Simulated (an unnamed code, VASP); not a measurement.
# InP in two plane-wave programs, part 2 of 2

Aim: how closely do two programs agree when they are given the same cell, functional and k mesh? The cell is a member of a volume series, scaled by 0.985 from a relaxed one, so a pressure remains.

VASP 6.6.1 and the unnamed code.

So far: The starting structure; VASP: single point, HSE06, volume scaled by 0.985.

### Step 3. The unnamed code: single point, HSE06, volume scaled by 0.985

Level of this step: the unnamed code beside VASP: Kohn-Sham DFT, plane waves, HSE06 (unnamed code).

The unnamed code runs on its default PAW (the set named soft_2) files.

The same cell, functional, mesh and smearing now go to the unnamed code, which takes its cutoff from its data sets.

File input.yaml:

```yaml
crystal:
  lattice:
    - [0.0, 2.93806734, 2.93806734]
    - [2.93806734, 0.0, 2.93806734]
    - [2.93806734, 2.93806734, 0.0]
  atoms:
    - { symbol: In, position: [0.0, 0.0, 0.0] }
    - { symbol: P, position: [0.75, 0.75, 0.75] }
hamiltonian:
  xc: { exchange: pbe, correlation: pbe, exx: { coeff: 0.25, omega: 0.2 } }
  pseudopotentials: { kind: paw }
kpoints:
  mp_grid: { grid: [4, 4, 4] }
scf:
  occupations: { method: gaussian, width: 0.03 }
  n_extra_bands: 4
output:
  forces: true
  stress: true
  eigenvalues: true
```

Started as:

```sh
dft run input.yaml --threads 4 --pin off --max-ram 9216MiB --backend cpu --events-out ev --progress --plain --runs-dir out
```

Numbers of over 12 decimals in the logs are rounded to 6 here.

What it wrote:

```text
Warning: output.stress: scf.convergence.dr2_threshold = 1e-7 eV (the SCF's general default) is looser than the 2e-10 eV advised for a printed stress (1e-10 eV for each atom of the cell: 2). What an SCF threshold leaves in a stress goes as its square root, and in the free energy as the threshold itself, and one threshold admits the most on a small cell: [figures from the program's tests cut] Set scf.convergence.dr2_threshold to 2e-10 eV or tighter. The threshold is an SCF's pass mark: one that does not reach it within its budget of iterations ends unconverged, or closes short of it on a stop that the run arms, and scf.convergence.dr2_threshold's page says what that costs each kind of run
Warning: output.stress: scf.exx.energy_threshold = 1e-6 eV is looser than the 2e-8 eV advised for a stress under a hybrid functional (1e-8 eV for each atom of the cell: 2). Every SCF of the exchange loop can meet its threshold on dr2 while the loop round them stops early: no threshold on dr2 bounds what that leaves in the stress. Set scf.exx.energy_threshold to 2e-8 eV or tighter. The threshold is the loop's pass mark: a loop that does not reach it within its budget of cycles ends unconverged, and scf.exx.energy_threshold's page has the law
scf.n_extra_bands = 4 over 9 filled bands (N_el = 18.0): the run solves 13 bands
Engine: dft, aarch64-unknown-linux-gnu
Pseudopotentials: kind: paw
Pseudopotential: In, paw, valence charge 13, recommended cutoff 420 eV (normal), In.paw
Pseudopotential: P, paw, valence charge 5, recommended cutoff 420 eV (normal), P.paw
Functional definition: unnamed
  parameter a_1 = 0.25
  parameter omega_1 = 0.2/angstrom
  exchange = pbe_x + (-a_1)*pbe_x_sr(omega_1) + a_1*exact_x_sr(omega_1)
  correlation = pbe_c
Crystal: 2 atoms, lattice volume = 50.724 Å³
Basis set: ecut = 420 eV, 965 PW (Γ), exchange–correlation on 60×60×60 points (8 copies of the dense FFT grid, shifted against one another)
Bands: 13, of which v1, the nominal top of the filled ones, is band 9 counted from 1 (8 counted from 0)
Symmetry: 24 space group operations
Space group: F-43m (ITA 216), of the structure as read, at distance tolerance 3.7e-5 Å
k-points: 8 of 64 (time reversal used)
Non-local potential: In, projectors of the file, l = 0: 2, l = 1: 2, l = 2: 2, l = 3: 2
Non-local potential: P, projectors of the file, l = 0: 2, l = 1: 2, l = 2: 2
PAW form: soft (Blöchl's): semilocal exchange-correlation on the pseudo side does not see the compensation charge
PAW frozen core: In, regenerated for the run's functional, and the local potential with it (the file was generated under x = pbe(κ = 0.804, μ = 0.219515), c = pbe(β = 0.066725))
PAW frozen core: P, regenerated for the run's functional, and the local potential with it (the file was generated under x = pbe(κ = 0.804, μ = 0.219515), c = pbe(β = 0.066725))
PAW one-centre angular grid: In, 590 points (default); XC on 64 Gauss nodes
PAW one-centre angular grid: P, 110 points (default); XC on 64 Gauss nodes
Initial density: superposition of atomic densities (neutral atoms: chi_scale 0, normalization atom), corrected by the library's trained network
Initial wavefunctions: pseudopotential atomic-orbital guess
Functional: x = pbe(κ = 0.804, μ = 0.219515), c = pbe(β = 0.066725), warm-up for x = pbe(κ = 0.804, μ = 0.219515) + 0.25 (exact − pbe) at short range (hse, ω = 0.2 Å⁻¹), c = pbe(β = 0.066725)
SCF iter   1: F=—  HF=-6353.879072 eV  |F-HF|=—  |Δ(HF+E_count)|=         —  Δρ=1.33e-3  dr2=8.53e-4  ethr=1.77e-3  ⟨swp⟩=7.2  Hψ=482  notcnv=0
preconditioner: auto → none  [insulator: Δε(μ)=0.659 eV  Ē_g=14.689 eV  σ=0.030 eV  W_gap=1.00  n_scr=14 (ndim 8)  ℏωp=22.1 eV  f_vac=0.021  D(μ)=0.00/eV (n_scr^D=0)]
iter 2 solved again at ethr=3.97e-7 eV; its pass at ethr=4.74e-6 eV (dr2=7.15e-5 eV) is discarded
SCF iter   2: F=—  HF=-6353.879159 eV  |F-HF|=—  |Δ(HF+E_count)|=   8.68e-5  Δρ=3.36e-4  dr2=7.21e-5  ethr=3.97e-7  ⟨swp⟩=2.9  Hψ=535  notcnv=0
SCF iter   3: F=-6353.879186 eV  HF=-6353.879170 eV  |F-HF|=1.60e-5  |Δ(HF+E_count)|=   1.09e-5  Δρ=1.90e-4  dr2=1.09e-5  ethr=3.97e-7  ⟨swp⟩=3.0  Hψ=185  notcnv=0
SCF 1 stopped early in 3 iterations: F = -6353.879186 eV  dr2 = 1.09e-5
  greatest PAW one-centre occupation: 0.981 electrons in one spin orbital (limit 2), on the In atom at site 0 (counted from 0), in its partial waves of l = 2
Initial density: handed on by an earlier stage of this run
Initial wavefunctions: those handed on with the density
Functional: x = pbe(κ = 0.804, μ = 0.219515) + 0.25 (exact − pbe) at short range (hse, ω = 0.2 Å⁻¹), c = pbe(β = 0.066725)
Exchange kernel: α = 0.2500, screened, ω = 0.2000 Å⁻¹, Wigner–Seitz truncation, v(0) = 1109.2119 eV·Å³, q-mesh 4×4×4, nearest image of the exchange supercell L = 16.62 Å, pair-density grid 18×18×18, without the augmentation charges, whose exchange is taken in its separable form by FFT convolution over the k-point mesh (sized by the pseudopotential files, 24×24×24 at the most), smooth part of the exact exchange by density-matrix convolution
Frozen-core exchange: fock
SCF iter   1: F=—  HF=-6358.419634 eV  |F-HF|=—  |Δ(HF+E_count)|=         —  Δρ=5.42e-3  dr2=8.96e-3  ethr=6.07e-7  ⟨swp⟩=7.9  Hψ=585  notcnv=0
preconditioner: auto → none  [insulator: Δε(μ)=1.449 eV  Ē_g=16.761 eV  σ=0.030 eV  W_gap=1.00  n_scr=14 (ndim 8)  ℏωp=22.1 eV  f_vac=0.019  D(μ)=0.00/eV (n_scr^D=0)]
SCF iter   2: F=—  HF=-6358.417513 eV  |F-HF|=—  |Δ(HF+E_count)|=   2.12e-3  Δρ=1.71e-3  dr2=1.54e-3  ethr=6.07e-7  ⟨swp⟩=4.0  Hψ=349  notcnv=0
SCF iter   3: F=—  HF=-6358.422597 eV  |F-HF|=—  |Δ(HF+E_count)|=   5.08e-3  Δρ=1.18e-3  dr2=4.07e-4  ethr=6.07e-7  ⟨swp⟩=4.9  Hψ=374  notcnv=0
SCF iter   4: F=—  HF=-6358.422512 eV  |F-HF|=—  |Δ(HF+E_count)|=   8.48e-5  Δρ=1.76e-4  dr2=1.74e-5  ethr=6.07e-7  ⟨swp⟩=3.0  Hψ=218  notcnv=0
SCF iter   5: F=-6358.422573 eV  HF=-6358.422574 eV  |F-HF|=8.12e-7  |Δ(HF+E_count)|=   6.18e-5  Δρ=1.01e-4  dr2=2.92e-6  ethr=5.84e-8  ⟨swp⟩=4.0  Hψ=244  notcnv=0
SCF 2 stopped early in 5 iterations: F = -6358.422573 eV  dr2 = 2.92e-6
  greatest PAW one-centre occupation: 0.983 electrons in one spin orbital (limit 2), on the In atom at site 0 (counted from 0), in its partial waves of l = 2
hybrid outer 1: dexx = +5.730e-3 eV, tail = 1.27e-5 eV
Exchange kernel: α = 0.2500, screened, ω = 0.2000 Å⁻¹, Wigner–Seitz truncation, v(0) = 1109.2119 eV·Å³, q-mesh 4×4×4, nearest image of the exchange supercell L = 16.62 Å, pair-density grid 18×18×18, without the augmentation charges, whose exchange is taken in its separable form by FFT convolution over the k-point mesh (sized by the pseudopotential files, 24×24×24 at the most), smooth part of the exact exchange by density-matrix convolution
Frozen-core exchange: fock
SCF iter   1: F=—  HF=-6358.422460 eV  |F-HF|=—  |Δ(HF+E_count)|=         —  Δρ=3.66e-5  dr2=4.21e-7  ethr=3.52e-7  ⟨swp⟩=4.8  Hψ=266  notcnv=0
preconditioner: auto → none  [insulator: Δε(μ)=1.508 eV  Ē_g=16.727 eV  σ=0.030 eV  W_gap=1.00  n_scr=14 (ndim 8)  ℏωp=22.1 eV  f_vac=0.019  D(μ)=0.00/eV (n_scr^D=0)]
SCF iter   2: F=—  HF=-6358.422460 eV  |F-HF|=—  |Δ(HF+E_count)|=   1.60e-7  Δρ=1.16e-5  dr2=6.03e-8  ethr=2.12e-9  ⟨swp⟩=4.0  Hψ=302  notcnv=0
SCF iter   3: F=—  HF=-6358.422460 eV  |F-HF|=—  |Δ(HF+E_count)|=   1.75e-7  Δρ=8.08e-6  dr2=2.69e-8  ethr=1.66e-10  ⟨swp⟩=4.0  Hψ=319  notcnv=0
SCF iter   4: F=-6358.422460 eV  HF=-6358.422460 eV  |F-HF|=4.10e-10  |Δ(HF+E_count)|=   9.48e-9  Δρ=1.34e-6  dr2=8.36e-10  ethr=1.36e-10  ⟨swp⟩=2.5  Hψ=189  notcnv=0
SCF 3 converged in 4 iterations: F = -6358.422460 eV  dr2 = 8.36e-10
  Residual-converged pass: ⟨swp⟩=3.2  Hψ=250  notcnv=0  max |occ|·‖R‖ = 2.2e-6 eV (tolerance 2.4e-6 eV)  dr2=8.27e-10  dr2_onsite=2.81e-10  max |Δocc| = 4.9e-282
hybrid outer 2: dexx = +1.844e-7 eV, tail = 3.65e-9 eV, Δε = 1.02e-3 eV (about 2.67e-5 eV left of the loop's levels)
hybrid SCF converged: 2 outer / 9 inner (+3 warm-up), last move |dexx| = 1.84e-7 eV, tail = 3.65e-9 eV
Stability not checked: this state was not tested for a lower state beside it, because the functional holds exact exchange (a hybrid, or Hartree-Fock), whose exchange loop this test does not read (fock_operator; see scf.lower_state_search)
Free energy (F): -6358.422460 eV
Frozen-core exchange: fock
Harris-Foulkes:  -6358.422460 eV  (|F-HF|=4.10e-10)
Internal energy: -6358.422460 eV  (E = F + TS)
E sigma→0 (E₀):  -6358.422460 eV
Fermi energy:    7.243026 eV
--- Per-component energies (eV) ---
  E_band       = -81.942606
  E_kinetic    = 313.904347
  E_local      = -1404.295609  (includes V_loc(G=0)·N_el)
  E_nonlocal   = 401.262899
  E_hartree    = 555.438845
  E_xc         = -220.449337
  E_vxc        = -128.178137  (∫ρ·V_xc dr)
  E_exx        = -40.773120  (= α·E_x^exact, valence–valence)
  E_paw        = -4746.383494  (= ΣΔE_a)
  E_vpaw       = -293.967871  (= ΣTr[D̂ρ^β])
  E_aug_tail   = 0.000030  (compensation charges beyond the density's cutoff)
  E_ewald      = -1217.564208
  E_core_change = 0.437182  (= ΣΔE_core)
  E_smearing   = -0.000000  (= −TS)
  E_closure    = 0.000006  (closes the sum)
  Σ components = -6358.422460   (vs F -6358.422460, Δ=0.00e0)
--- Forces (eV/Å), atoms counted from 1 ---
  atom   1  In    -0.00000000     0.00000000    -0.00000000
  atom   2  P      0.00000000    -0.00000000     0.00000000
  max |Σ_I F_I| component: 1.48e-16 eV/Å
--- Stress (GPa, compression-positive) ---
        1.111335      -0.000000      -0.000000
        0.000000       1.111335       0.000000
       -0.000000       0.000000       1.111335
  P = ⅓ Tr σ = 1.1113 GPa (11.113 kbar)
--- Band table (eV; the first three rows and the last of 8) ---
  k-point 0: bands = [... 5 lower, -6.1823, 6.4887, 6.4887, 6.4887, 7.9967, 11.4213, 11.4213, 11.4213]
  k-point 1: bands = [... 5 lower, -5.4562, 2.8261, 5.8929, 5.8929, 9.0835, 12.1652, 12.1652, 12.7354]
  k-point 2: bands = [... 5 lower, -4.3341, 0.2851, 5.4387, 5.4387, 8.7638, 12.1565, 12.1565, 14.5342]
  k-point 7: bands = [... 5 lower, -3.5486, 0.4603, 3.3005, 3.3765, 11.5506, 11.8841, 12.9912, 13.5408]
```

Wall time 5.6 s (4 threads of Arm Neoverse V1, shared host); peak memory 0.65 GiB; 18 s of CPU time.

The run ends at a pressure of 1.11 GPa.

### Step 4. Comparison

Known differences besides the potentials themselves: exact exchange at q = 0 is treated differently, which shows on coarse meshes; VASP keeps PBE cores, the unnamed code makes them for the functional; the cutoff is 420 eV in the unnamed code and 450 eV in VASP; VASP takes a coarser grid for exact exchange (PRECFOCK = Fast). Total energies have different zeros and are not compared.

The two programs side by side:

| quantity | unnamed code | VASP | difference |
| --- | --- | --- | --- |
| pressure (GPa) | 1.11 | 0.99 | +0.12 |
| gap on the k mesh (eV) | 1.508 | 1.505 | +0.003 |

A gap on the mesh is an upper bound, since the band edges may lie between its points. The unnamed code's pressure holds a Pulay correction of 0.04 GPa; VASP's holds none.

### Step 5. What came out

```yaml
difference_in_gap_on_the_k_mesh_single_point_hse06_volume_scaled_by_0p985: 0.0026 eV
```

What this shows: The difference in gap on the k mesh is 0.0026 eV (single point, HSE06, volume scaled by 0.985), within the 0.08 eV picked in this series as the mark of a large difference. How closely two codes agree says nothing of how well the functional describes the real material.

[Lines on the potential files, build, host, timing and source positions are cut from VASP's logs without a mark.]

[Logs are printed without paths, hosts, clocks, repeated set-up lines and the standing remarks that a program may print on its own settings, such as how far it seeks lower states.]

[Hosts, paths, dates, database ids (printed as entryN), source tags and the programs' standing remarks are cut or masked in the printed files.]
